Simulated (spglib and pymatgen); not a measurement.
## Eu$_{2}$S$_{3}$ in Pnma

Space group Pnma (No. 62); a = 7.406 Å, b = 4.083 Å, c = 15.265 Å, α = 90.00°, β = 90.00°, γ = 90.00°

```json
[
 {"atom": "Eu", "site": "4c", "symmetry": ".m.", "x": "0.2701", "y": "0.2500", "z": "0.0422"},
 {"atom": "Eu", "site": "4c", "symmetry": ".m.", "x": "0.1409", "y": "0.2500", "z": "0.7940"},
 {"atom": "S", "site": "4c", "symmetry": ".m.", "x": "0.0066", "y": "0.2500", "z": "0.6081"},
 {"atom": "S", "site": "4c", "symmetry": ".m.", "x": "0.1462", "y": "0.2500", "z": "0.2181"},
 {"atom": "S", "site": "4c", "symmetry": ".m.", "x": "0.3715", "y": "0.2500", "z": "0.4324"}
]
```

Q: Generate every atomic position in the conventional cell.

A: 20 atoms, in fractional coordinates:

```json
[
 {"atom": "Eu", "x": "0.2299", "y": "0.7500", "z": "0.5422"},
 {"atom": "Eu", "x": "0.2701", "y": "0.2500", "z": "0.0422"},
 {"atom": "Eu", "x": "0.7299", "y": "0.7500", "z": "0.9578"},
 {"atom": "Eu", "x": "0.7701", "y": "0.2500", "z": "0.4578"},
 {"atom": "Eu", "x": "0.1409", "y": "0.2500", "z": "0.7940"},
 {"atom": "Eu", "x": "0.3591", "y": "0.7500", "z": "0.2940"},
 {"atom": "Eu", "x": "0.6409", "y": "0.2500", "z": "0.7060"},
 {"atom": "Eu", "x": "0.8591", "y": "0.7500", "z": "0.2060"},
 {"atom": "S", "x": "0.0066", "y": "0.2500", "z": "0.6081"},
 {"atom": "S", "x": "0.4934", "y": "0.7500", "z": "0.1081"},
 {"atom": "S", "x": "0.5066", "y": "0.2500", "z": "0.8919"},
 {"atom": "S", "x": "0.9934", "y": "0.7500", "z": "0.3919"},
 {"atom": "S", "x": "0.1462", "y": "0.2500", "z": "0.2181"},
 {"atom": "S", "x": "0.3538", "y": "0.7500", "z": "0.7181"},
 {"atom": "S", "x": "0.6462", "y": "0.2500", "z": "0.2819"},
 {"atom": "S", "x": "0.8538", "y": "0.7500", "z": "0.7819"},
 {"atom": "S", "x": "0.1285", "y": "0.7500", "z": "0.9324"},
 {"atom": "S", "x": "0.3715", "y": "0.2500", "z": "0.4324"},
 {"atom": "S", "x": "0.6285", "y": "0.7500", "z": "0.5676"},
 {"atom": "S", "x": "0.8715", "y": "0.2500", "z": "0.0676"}
]
```

The structure is the DFT-relaxed one (GGA, GGA+U or r2SCAN) of Materials Project entry mp-1106110. Analysis: spglib and pymatgen, 0.01 Å.
